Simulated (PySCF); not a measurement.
Precursor series Zr OH-H. Isolated molecules, 0 K electronic values unless said otherwise. One relaxed conformer stands for each flexible species; it need not be the lowest.

The charge on the central atom (Mulliken) from two functionals at the same geometries (PBE-D3(BJ)/def2-SVP), both in PySCF: PBE-D3(BJ)/def2-TZVP and B3LYP-D3(BJ)/def2-TZVP. B3LYP has the VWN-RPA correlation part, as in Gaussian. 

| species | PBE-D3(BJ)/def2-TZVP (e) |
|---|---|
| 0 of 4 OH replaced by H | 1.62 |
| 1 of 4 OH replaced by H ([Zr(OH)3(H)]) | 1.32 |
| 2 of 4 OH replaced by H ([Zr(OH)2(H)2]) | 1.07 |
| 3 of 4 OH replaced by H ([Zr(OH)(H)3]) | 0.85 |
| 4 of 4 OH replaced by H ([Zr(H)4]) | 0.67 |

Q: What does B3LYP-D3(BJ)/def2-TZVP give for each?

A: 
- 0 of 4 OH replaced by H: 1.82
- 1 of 4 OH replaced by H ([Zr(OH)3(H)]): 1.51
- 2 of 4 OH replaced by H ([Zr(OH)2(H)2]): 1.24
- 3 of 4 OH replaced by H ([Zr(OH)(H)3]): 0.99
- 4 of 4 OH replaced by H ([Zr(H)4]): 0.79
Over these rows, drawn at random from the members with no instability flagged (it was tested for open shells, ions and some series alone), PBE minus B3LYP-D3(BJ): mean -0.16 e, from -0.20 e to -0.12 e.
